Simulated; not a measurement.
Li2O (antifluorite type), crystal, 96 atoms, at several temperatures near zero pressure, 1.4 to 1.5 ps sampled at each; residual pressures blur the volumes. These are r2SCAN (plane waves, PAW) values and carry that method's errors. Each row is a separate MD run. k-points: Γ only; no spin polarisation or spin-orbit coupling. On one frame of each DFT run, denser k-meshes moved the pressure by -0.04 to -0.01 GPa and the forces by up to 0.00 eV/Å rms. Nuclei are classical. Block errors of the runs reach ±4 K and ±0.07 GPa; they miss slow fluctuations and the cell's size. Left out after checks: 1570 K (a distorted cell). Runs that failed, or whose walks weren't shown free of jumps between electronic states, aren't listed. In preparation the cell's shape was held. Volumes are brought to zero pressure with the measured room-temperature bulk modulus (too stiff for the hot rows), 82 GPa (as listed in arXiv:2001.10975, Table V; row not checked at its source).

```json
[
 {"T (K)": "290", "P (GPa)": "-0.27", "V at zero pressure (Å³/atom)": "8.17", "first peak of g(Li-O) (Å)": "1.98", "its height": "8.3", "mean gap at the supercell's Γ (eV)": "5.48"},
 {"T (K)": "846", "P (GPa)": "0.28", "V at zero pressure (Å³/atom)": "8.64", "first peak of g(Li-O) (Å)": "1.95", "its height": "5.0", "mean gap at the supercell's Γ (eV)": "4.91"},
 {"T (K)": "1302", "P (GPa)": "1.14", "V at zero pressure (Å³/atom)": "?", "first peak of g(Li-O) (Å)": "1.92", "its height": "?", "mean gap at the supercell's Γ (eV)": "?"}
]
```

Fit V, gap, 1/h² linearly in T on the other rows and predict the withheld entries (an extrapolation); show the fit.


- Volume per atom (Å³), at zero pressure: the line through the two other rows gives V = 7.925 + 0.000845 × T, so 9.03 at T = 1302. The run gave 9.05, 0.02 above the line (3 % of the span of this column). The slope means a mean volume expansion coefficient of about 9.8 × 10⁻⁵ per K. The pressure corrections span 0.15 Å³, against a rise of 0.88 Å³ over the table.
- Gap (eV): the line through the two other rows gives gap = 5.777 − 0.00103 × T, so 4.44 at T = 1302. The run gave 4.25, 0.19 below the line (16 % of the span of this column). These gaps belong to each run's own volume and to the cell's Γ point alone.
- Height h of the first peak: the line through the two other rows gives 1/h² = 0.001224 + 4.58e-5 × T, so 4.1 at T = 1302. The run gave 4.0, 0.1 below the line (1 % of the span of this column). The peak's width squared grows about as T for classical harmonic bonds, and its height falls as one over the width; the bins of 0.04 Å flatten the sharpest peaks a little.
